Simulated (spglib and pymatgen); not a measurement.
# LaCuPd structure problem

```cif
data_Cu3La3Pd3
_chemical_formula_sum 'La3 Cu3 Pd3'
_space_group_name_H-M_alt 'P-62m'
_space_group_IT_number 189
_space_group_name_Hall 'P -6 -2'
_cell_length_a 7.41852
_cell_length_b 7.41852
_cell_length_c 4.03038
_cell_angle_alpha 90.000
_cell_angle_beta 90.000
_cell_angle_gamma 120.000
loop_
_atom_site_label
_atom_site_type_symbol
_atom_site_symmetry_multiplicity
_atom_site_Wyckoff_symbol
_atom_site_fract_x
_atom_site_fract_y
_atom_site_fract_z
_atom_site_occupancy
La1 La 3 f 0.00000 0.59997 0.00000 1
Cu1 Cu 3 g 0.75608 0.75608 0.50000 1
Pd1 Pd 2 d 0.33333 0.66667 0.50000 1
Pd2 Pd 1 a 0.00000 0.00000 0.00000 1
```

Which lines does a powder of this crystal give with neutron radiation (λ = 1.5401 Å)?

Simulated powder pattern, neutron, λ = 1.5401 Å (kinematic, ideal powder, no thermal factors, coherent scattering alone; the 30 strongest lines at most, above 1 %, up to 2θ = 90°):

| 2θ (°) | d (Å) | I/Imax (%) | hkl |
|---|---|---|---|
| 32.78 | 2.729 | 100 | (1 1 -2 1) |
| 35.70 | 2.512 | 81 | (2 0 -2 1) |
| 36.98 | 2.428 | 57 | (2 1 -3 0) |
| 42.15 | 2.142 | 38 | (3 0 -3 0) |
| 43.46 | 2.080 | 39 | (2 1 -3 1) |
| 44.93 | 2.015 | 36 | (0002) |
| 51.21 | 1.782 | 11 | (3 1 -4 0) |
| 56.39 | 1.630 | 26 | (3 1 -4 1) |
| 59.55 | 1.551 | 51 | (2 1 -3 2) |
| 62.14 | 1.492 | 7.8 | (4 0 -4 1) |
| 62.99 | 1.474 | 7.3 | (3 2 -5 0) |
| 63.30 | 1.468 | 39 | (3 0 -3 2) |
| 66.63 | 1.402 | 13 | (4 1 -5 0) |
| 67.60 | 1.384 | 66 | (3 2 -5 1) |
| 68.70 | 1.365 | 6.2 | (2 2 -4 2) |
| 70.46 | 1.335 | 14 | (3 1 -4 2) |
| 71.12 | 1.324 | 20 | (4 1 -5 1) |
| 73.64 | 1.285 | 15 | (5 0 -5 0) |
| 75.12 | 1.263 | 26 | (1 1 -2 3) |
| 75.63 | 1.256 | 7.2 | (4 0 -4 2) |
| 76.82 | 1.239 | 24 | (2 0 -2 3) |
| 77.04 | 1.236 | 9.1 | (3 3 -6 0) |
| 77.95 | 1.224 | 15 | (5 0 -5 1) |
| 78.73 | 1.214 | 12 | (4 2 -6 0) |
| 80.67 | 1.190 | 11 | (3 2 -5 2) |
| 81.85 | 1.176 | 15 | (2 1 -3 3) |
| 82.96 | 1.163 | 19 | (4 2 -6 1) |
| 83.73 | 1.154 | 6.1 | (5 1 -6 0) |
| 84.00 | 1.151 | 20 | (4 1 -5 2) |
| 87.92 | 1.109 | 13 | (5 1 -6 1) |

Structure: Materials Project mp-1205789, relaxed with DFT. By spglib and pymatgen, symprec 0.01 Å.
